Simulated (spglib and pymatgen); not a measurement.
**Li₂Ti₃O₇: a form to analyse**

Li2Ti3O7: monoclinic, a = 7.5305 Å, b = 3.7364 Å, c = 9.3559 Å, α = 90.00°, β = 97.49°, γ = 90.00°.

Problem. Compute d for (310) and (133) and their interplanar angle.

Solution. d(310) = 2.071 Å, d(133) = 1.133 Å, angle between normals 47.9°; both lie in the zone [3 -9 8].

Problem. Compute d for (2 -1 -1) and (230) and their interplanar angle.

Solution. d(2 -1 -1) = 2.604 Å, d(230) = 1.181 Å, angle between normals 116.9°; both lie in the zone [3 -2 8].

Problem. Give the spacings of the planes (-1 3 -1) and (-1 2 -1) and the angle between them.

Solution. d(-1 3 -1) = 1.214 Å, d(-1 2 -1) = 1.768 Å, angle between normals 6.0°; both lie in the zone [-1 0 1].

The structure is the DFT-relaxed one (GGA, GGA+U or r2SCAN) of Materials Project entry mp-1190132. (spglib and pymatgen; tolerance 0.01 Å.)
